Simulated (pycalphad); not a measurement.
Computed with pycalphad from the COST 507 light-alloy database (1999), at 1 atm. The database dates from 1999; later assessments differ in places, in temperatures and in the compounds included. Amounts are mole fractions of atoms.

### Question
Give the equilibrium state of Sn-65.6Al (at.%) at 425 K.

### Answer
```
T = 425.00 K, P = 101325 Pa, N = 1 mol of atoms
G = -15993 J/mol, H = 3357 J/mol, S = 45.53 J/(mol K)  (SER reference)
chemical potentials (J/mol): Sn -22422, Al -12621
phase             fraction      x(Sn)      x(Al)
FCC_A1              0.6548   4.31e-06     1.0000
BCT_A5              0.3452     0.9966     0.0034
```

### Question
Give the equilibrium state of Sn-65.6Al (at.%) at 550 K.

### Answer
```
T = 550.00 K, P = 101325 Pa, N = 1 mol of atoms
G = -22402 J/mol, H = 9535 J/mol, S = 58.07 J/(mol K)  (SER reference)
chemical potentials (J/mol): Sn -31327, Al -17722
phase             fraction      x(Sn)      x(Al)
FCC_A1              0.6437   9.61e-05     0.9999
LIQUID              0.3563     0.9652     0.0348
```

FCC_A1 is fcc; BCT_A5 is bct (Sn).
